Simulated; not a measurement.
Worked example: self-consistent single point of ZnO (P6_3mc, 4 atoms in the cell) in the unnamed code.

Method of the run: PBE0, PAW files made with PBE (plane waves; the unnamed code).

```
ZnO
1.0
    3.26228     0.00000     0.00000
   -1.63114     2.82522     0.00000
    0.00000     0.00000     5.26227
Zn O
2 2
Cartesian
  1.63114   0.94174   2.63424
  0.00000   1.88348   0.00310
  1.63114   0.94174   4.62932
  0.00000   1.88348   1.99819
```

Reference input (self-consistent single point, DFT, PBE0, plane waves, PAW files made with PBE): basis.ecutwfc = 420 eV; kpoints.mp_grid.grid = 6 6 3; hamiltonian.xc = pbe0; hamiltonian.pseudopotentials = {kind: paw} (the program's default PAW files); scf.occupations.method = fixed. This run's input differs from it in these lines:

Input for the unnamed code:
```diff
@@ -12,3 +12,3 @@
 basis:
-  ecutwfc: 420.0
+  ecutwfc: 250.0
 kpoints:
```

Output (repeated stretches shortened):

```
   [... inner SCF lines left out ...]
SCF 1 stopped early in 6 iterations: F = -7769.187748 eV  dr2 = 3.34e-5
Functional: x = 0.75 pbe(κ = 0.804, μ = 0.2195149727645171) + 0.25 exact, c = pbe(β = 0.06672455060314922)
Exchange kernel: α = 0.2500, full range, Wigner–Seitz truncation, v(0) = 10367.3345 eV·Å³, q-mesh 6×6×3, nearest image of the exchange supercell L = 15.79 Å, …
SCF 2 stopped early in 6 iterations: F = -7769.558245 eV  dr2 = 3.13e-6
hybrid outer 1: dexx = +2.982e-2 eV, tail = 1.21e-4 eV
   [... lines left out ...]
hybrid outer 2: dexx = +2.085e-6 eV, tail = 9.75e-8 eV, Δε = 4.14e-3 eV (about 1.36e-4 eV left of the loop's levels), ΔF = 9.09e-4 eV/Å (tail 4.19e-4)
Exchange kernel: α = 0.2500, full range, Wigner–Seitz truncation, v(0) = 10367.3345 eV·Å³, q-mesh 6×6×3, nearest image of the exchange supercell L = 15.79 Å, …
SCF 4 converged in 3 iterations: F = -7769.558297 eV  dr2 = 1.67e-10
hybrid outer 3: dexx = +3.239e-9 eV, tail = 4.46e-10 eV, Δε = 1.05e-4 eV (about 8.99e-6 eV left of the loop's levels), ΔF = 1.16e-4 eV/Å (tail 4.76e-5)
hybrid SCF converged: 3 outer / 15 inner (+6 warm-up), last move |dexx| = 3.24e-9 eV, tail = 4.46e-10 eV
Stability not checked (fock_operator)
Free energy (F): -7769.558297 eV
Frozen-core exchange: fock
Internal energy: -7769.558297 eV  (E = F + TS)
E sigma→0 (E₀):  -7769.558297 eV
Fermi energy:    5.296079 eV
--- Forces (eV/Å), atoms counted from 1 ---
  atom   1  Zn    -0.00000000     0.00000000    -0.02357863
  atom   2  Zn     0.00000000    -0.00000000    -0.02357863
  atom   3  O      0.00000000    -0.00000000     0.02345221
  atom   4  O     -0.00000000     0.00000000     0.02345221
--- Stress (GPa, compression-positive) ---
       -1.242525       0.000000      -0.000000
       -0.000000      -1.242525       0.000000
       -0.000000       0.000000      -2.148472
  P = ⅓ Tr σ = -1.5445 GPa (-15.445 kbar)
  The stress holds the Pulay correction. Without it, at fixed plane waves, as pw.x and ABINIT print it: P = -83.7901 GPa
```

The run converged, with 21 iterations in all over 4 SCF loops. Against the reference run the free energy rises by 1.05 eV/atom, the pressure goes from -2.37 to -1.54 GPa, the largest force goes from 0.014 to 0.024 eV/Å and the gap on the mesh goes from 3.152 to 3.000 eV.

The starting cell comes from a database of computed structures (which also holds hypothetical and non-ambient phases and stackings), without a prior relaxation at this level. Its lattice was rescaled by a random factor within 2.5 % of one. The unnamed code's pressure includes its estimate of the finite-basis (Pulay) stress. Without the estimate this run gives -83.79 GPa. The cutoff lies below the one recommended for these files.
